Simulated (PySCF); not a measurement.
Gas-phase reaction: GaH + HF → GaF + H2

Computed with PySCF (xtb for GFN2) and rigid-rotor harmonic-oscillator thermochemistry at 1 bar. † marks an energy on the PBE0/def2-TZVP geometry and frequencies; other levels use their own. MP2 and CCSD(T) freeze the core. 6-31G* has spherical d functions here. All species are closed-shell singlets. B3LYP is the form with VWN-RPA correlation. Ga: all electrons, no relativistic terms. GaH: computed as isolated molecules; such fragments, hydroxides, amides, oligomers or adducts are transient or little studied in the gas. MP2 isn't extrapolated to the basis-set limit; its ΔH°(298 K) is -185.3 kJ in def2-SVP and -179.5 kJ in def2-TZVPP. CCSD(T) isn't extrapolated to the basis-set limit; its ΔH°(298 K) is -175.4 kJ in def2-SVP and -169.2 kJ in def2-TZVPP. The harmonic model lacks anharmonicity and excited electronic states, which grow with temperature; levels with a mode under 35 cm⁻¹ are left out.

ΔH° and ΔS° at 298 K: B3LYP/6-31G* -220 kJ, -16 J/K; B3LYP/def2-TZVP† -185 kJ, -15 J/K; CCSD(T)/def2-TZVPP† -169 kJ, -15 J/K; GFN2-xTB -304 kJ, -15 J/K; MP2/def2-TZVPP† -180 kJ, -15 J/K.

### Question
With the heat capacities included, give log10 K (1 bar) at 1000, 1200, 1600, 1800, 2000 K from B3LYP/6-31G*, B3LYP/def2-TZVP†, CCSD(T)/def2-TZVPP†, GFN2-xTB, MP2/def2-TZVPP†.

### Answer
```
T (K)  B3LYP/6-31G*  B3LYP/def2-TZVP†  CCSD(T)/def2-TZVPP†  GFN2-xTB  MP2/def2-TZVPP†
-----  ------------  ----------------  -------------------  --------  ---------------
1000           10.8               9.0                  8.2      15.2              8.7
1200            8.9               7.4                  6.7      12.5              7.2
1600            6.5               5.4                  4.9       9.2              5.2
1800            5.7               4.8                  4.3       8.1              4.6
2000            5.1               4.2                  3.8       7.3              4.1
```
